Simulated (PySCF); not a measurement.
The group X on formyl-X is varied. Isolated molecules, 0 K electronic values unless said otherwise. One relaxed conformer stands for each flexible species; it need not be the lowest. Strings in code marks are SMILES.

Computed with PBE-D3(BJ)/def2-TZVP // B3LYP-D3(BJ)/def2-TZVP (PySCF). Excitations are Tamm–Dancoff values on a coarser integration grid. The basis has no diffuse functions, so Rydberg states are missing or too high.

```
species                                                     HOMO–LUMO gap (eV)  T1 excitation (TDA) (eV)  HOMO (eV)
----------------------------------------------------------  ------------------  ------------------------  ---------
X = H (`C=O`)                                                             3.65                      3.21      -6.19
X = methyl (`CC=O`)                                                       3.98                      3.58      -5.88
X = isopropyl (`CC(C)C=O` (C–C–C–O torsion 119°))                         3.87                      3.48      -5.72
X = hydroxy (`C(O)=O` (O–C–O–H torsion 0°))                               5.53                      5.16      -6.87
X = acetyl (`CC(=O)C=O` (O–C–C–O torsion 180°))                           2.06                      1.73      -5.90
X = methylsulfinyl (`C[S@](=O)C=O` (O–S–C–O torsion 170°))                2.57                      2.35      -5.70
X = germyl                                                                3.01                      2.60      -5.70
X = carbamoyl (`NC(=O)C=O` (O–C–C–O torsion 180°))                        2.56                      2.26      -5.95
X = isocyano                                                              3.78                      3.39      -7.53
X = cyclopropyl                                                           4.03                      3.66      -5.75
X = cyanomethyl                                                           3.92                      3.53      -6.81
X = methylamino                                                           5.42                      5.08      -5.83
```
